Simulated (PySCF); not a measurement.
SMILES N#CCC=O (CAM-B3LYP/def2-SVP optimised geometry):

```
8

N      2.191    -0.806    -0.003
C      1.039    -0.843     0.000
C     -0.419    -0.843     0.000
C     -1.033     0.556     0.000
O     -2.191     0.734     0.236
H     -0.811    -1.396     0.868
H     -0.786    -1.367    -0.899
H     -0.339     1.396    -0.250
```

Level of theory: CAM-B3LYP/def2-TZVP (PySCF).

Question: What are the frontier orbital energies and the dipole moment?

Answer: HOMO-2 -11.71 eV, HOMO-1 -11.37 eV, HOMO -9.87 eV, LUMO -0.49 eV, LUMO+1 1.32 eV; dipole moment 1.73 D.

Meta-Löwdin charges at CAM-B3LYP/def2-TZVP: N1 -0.21, C2 0.10, C3 -0.27, C4 0.31, O5 -0.37, H6 0.17, H7 0.17, H8 0.09.
